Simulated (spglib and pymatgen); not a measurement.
```cif
data_Ba4O24
_chemical_formula_sum 'Ba4 O24'
_space_group_name_H-M_alt 'C2/c'
_space_group_IT_number 15
_space_group_name_Hall '-C 2yc'
_cell_length_a 9.43784
_cell_length_b 6.34321
_cell_length_c 8.04637
_cell_angle_alpha 90.000
_cell_angle_beta 92.649
_cell_angle_gamma 90.000
loop_
_atom_site_label
_atom_site_type_symbol
_atom_site_symmetry_multiplicity
_atom_site_Wyckoff_symbol
_atom_site_fract_x
_atom_site_fract_y
_atom_site_fract_z
_atom_site_occupancy
Ba1 Ba 4 e 0.00000 0.22703 0.25000 1
O1 O 8 f 0.16497 0.04510 0.53461 1
O2 O 8 f 0.30557 0.35607 0.32753 1
O3 O 8 f 0.45632 0.06183 0.04249 1
```

List the strongest reflections for neutron radiation (λ = 1.5401 Å).

Simulated powder pattern, neutron, λ = 1.5401 Å (kinematic, ideal powder, no thermal factors, coherent scattering alone; the 30 strongest lines at most, above 1 %, up to 2θ = 90°):

| 2θ (°) | d (Å) | I/Imax (%) | hkl |
|---|---|---|---|
| 19.90 | 4.456 | 17 | (-1 1 1) |
| 22.09 | 4.019 | 14 | (002) |
| 28.25 | 3.155 | 63 | (112) |
| 31.74 | 2.816 | 100 | (310) |
| 34.13 | 2.624 | 44 | (311) |
| 35.58 | 2.520 | 84 | (-2 2 1) |
| 36.03 | 2.490 | 69 | (022) |
| 37.22 | 2.413 | 33 | (-1 1 3) |
| 38.22 | 2.352 | 19 | (-3 1 2) |
| 39.80 | 2.263 | 25 | (312) |
| 43.56 | 2.075 | 34 | (-4 0 2) |
| 45.45 | 1.993 | 31 | (131)+(402) |
| 57.36 | 1.605 | 21 | (314) |
| 57.82 | 1.593 | 22 | (332) |
| 58.62 | 1.573 | 14 | (-4 2 3) |
| 58.69 | 1.571 | 14 | (600) |
| 63.01 | 1.474 | 14 | (241) |
| 66.54 | 1.404 | 23 | (-4 2 4) |
| 67.04 | 1.394 | 40 | (-5 3 1) |
| 67.99 | 1.377 | 14 | (621) |
| 71.43 | 1.319 | 36 | (-2 4 3) |
| 71.88 | 1.312 | 19 | (622) |
| 72.24 | 1.306 | 13 | (-1 1 6) |
| 74.72 | 1.269 | 25 | (-7 1 2) |
| 75.21 | 1.262 | 23 | (135) |
| 78.98 | 1.211 | 18 | (604) |
| 80.77 | 1.188 | 15 | (-4 0 6) |
| 85.40 | 1.136 | 37 | (153) |
| 86.36 | 1.125 | 13 | (-7 1 4) |
| 88.78 | 1.101 | 15 | (-8 2 1) |

Coordinates from mp-1182169 of the Materials Project (computed, not measured). (spglib and pymatgen; tolerance 0.01 Å.)
